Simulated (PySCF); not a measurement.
Au(CNMe) (C2H3AuN), SMILES C[N+]#[C-]->[Au+], charge +1, multiplicity 1.

Geometry optimised at r2SCAN-D4/def2-SVP. The spin state was assumed, not searched. The isomer is the one that the SMILES or the coordinates give; other isomers of the formula were not compared. The def2 effective core potentials stand for the cores of Au; spin–orbit coupling is left out.

Level of theory: TDDFT-PBE/def2-SVPD in PySCF.

Vertical excitations; the highest root listed may be one member of a degenerate set. Gas-phase values at a fixed geometry. State labels are in the subgroup Cs.

Give excitation energies, oscillator strengths and character. (Estimate from the structure and the level; the computed values follow.)


```csv
state,symmetry,energy (eV),λ (nm),f,main pairs
S1,A',4.03,308,0.039,HOMO→LUMO 100 %
S2,A",4.31,288,0.000,HOMO−1→LUMO (degenerate set)
S3,A',4.31,288,0.000,HOMO−2→LUMO (degenerate set)
S4,A",4.50,275,0.002,HOMO−3→LUMO (degenerate set)
S5,A',4.50,275,0.002,HOMO−4→LUMO (degenerate set)
S6,A",5.82,213,0.016,"HOMO→LUMO+1, HOMO−5→LUMO (degenerate set)"
S7,A',5.82,213,0.016,"HOMO→LUMO+2, HOMO−6→LUMO (degenerate set)"
S8,A",5.97,208,0.020,"HOMO−5→LUMO, HOMO→LUMO+1 (degenerate set)"
S9,A',5.97,208,0.020,"HOMO−6→LUMO, HOMO→LUMO+2 (degenerate set)"
S10,A",6.25,198,0.000,"HOMO−1→LUMO+2 50 %, HOMO−2→LUMO+1 50 %"
T1,A',3.24,383,0,HOMO→LUMO 100 %
T2,A",3.98,311,0,HOMO−1→LUMO (degenerate set)
T3,A',3.98,311,0,HOMO−2→LUMO (degenerate set)
T4,A",4.05,306,0,HOMO−3→LUMO 99 %
```
Triplets are in the Tamm–Dancoff approximation, which puts them higher than full response would, so one can lie above its singlet here.
